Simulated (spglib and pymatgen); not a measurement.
**K₃CoF₆ structure problem**

```cif
data_Co4F24K12
_chemical_formula_sum 'K12 Co4 F24'
_space_group_name_H-M_alt 'Fm-3m'
_space_group_IT_number 225
_space_group_name_Hall '-F 4 2 3'
_cell_length_a 8.55333
_cell_length_b 8.55333
_cell_length_c 8.55333
_cell_angle_alpha 90.000
_cell_angle_beta 90.000
_cell_angle_gamma 90.000
loop_
_atom_site_label
_atom_site_type_symbol
_atom_site_symmetry_multiplicity
_atom_site_Wyckoff_symbol
_atom_site_fract_x
_atom_site_fract_y
_atom_site_fract_z
_atom_site_occupancy
K1 K 8 c 0.25000 0.25000 0.25000 1
K2 K 4 b 0.50000 0.50000 0.50000 1
Co1 Co 4 a 0.00000 0.00000 0.00000 1
F1 F 24 e 0.00000 0.00000 0.21499 1
```

Question: Compute the powder pattern for Mo Kα radiation (λ = 0.71073 Å).

Answer: Simulated powder pattern, Mo Kα, λ = 0.71073 Å (kinematic, ideal powder, no thermal factors, no anomalous dispersion; the 30 strongest lines at most, above 1 %, up to 2θ = 45°):

| 2θ (°) | I/Imax (%) | hkl |
|---|---|---|
| 8.25 | 21 | (111) |
| 9.53 | 22 | (200) |
| 13.50 | 100 | (220) |
| 15.84 | 1.2 | (311) |
| 16.55 | 12 | (222) |
| 19.13 | 67 | (400) |
| 21.42 | 6.1 | (420) |
| 23.49 | 34 | (422) |
| 24.93 | 8.3 | (511)+(333) |
| 27.19 | 37 | (440) |
| 28.46 | 3.2 | (531) |
| 28.87 | 2.8 | (600)+(442) |
| 30.47 | 23 | (620) |
| 31.99 | 1.2 | (622) |
| 33.46 | 10 | (444) |
| 34.52 | 3.7 | (551)+(711) |
| 34.87 | 2.1 | (640) |
| 36.23 | 22 | (642) |
| 37.22 | 1.5 | (553)+(731) |
| 38.83 | 4.3 | (800) |
| 41.29 | 8.6 | (660)+(822) |
| 42.18 | 1.0 | (555)+(751) |
| 43.63 | 10 | (840) |

The structure is the DFT-relaxed one (GGA, GGA+U or r2SCAN) of Materials Project entry mp-1111145. (spglib and pymatgen; tolerance 0.01 Å.)
